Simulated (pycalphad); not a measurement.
CALPHAD calculation (pycalphad, COST 507 light-alloy database (1999)), 1 atm. These are 1990s assessments: newer ones move some temperatures and phases.

Molar enthalpy of Sn-0.45Al (at.%) in equilibrium (SER reference):

| T (K) | H (kJ/mol) | phases |
|---|---|---|
| 650 | 17.28 | LIQUID |
| 630 | 16.71 | LIQUID |
| 610 | 16.13 | LIQUID |
| 590 | 15.56 | LIQUID |
| 570 | 14.98 | LIQUID |
| 550 | 14.40 | LIQUID |
| 530 | 13.81 | LIQUID |
| 520 | 13.52 | LIQUID |
| 510 | 13.22 | LIQUID |
| 500 | 5.92 | BCT_A5 |
| 490 | 5.62 | BCT_A5 |
| 470 | 5.01 | BCT_A5 |
| 450 | 4.41 | BCT_A5 |
| 430 | 3.80 | BCT_A5 + FCC_A1 |
| 410 | 3.19 | BCT_A5 + FCC_A1 |
| 390 | 2.59 | BCT_A5 + FCC_A1 |
| 370 | 2.01 | BCT_A5 + FCC_A1 |
| 350 | 1.44 | BCT_A5 + FCC_A1 |
| 330 | 0.88 | BCT_A5 + FCC_A1 |
| 310 | 0.33 | BCT_A5 + FCC_A1 |

Cooling from 510 K to 500 K, across the freezing range, releases 7.3 kJ/mol, or 61.7 J/g. The slope is 30 J/(mol K) in the liquid and 31 J/(mol K) just below the solidus, where it includes any heat of precipitation. Liquidus 504 K, solidus 504 K. Changes were sought between steps of 10 K, so a narrower field can be missed.

FCC_A1 is fcc; BCT_A5 is bct (Sn).
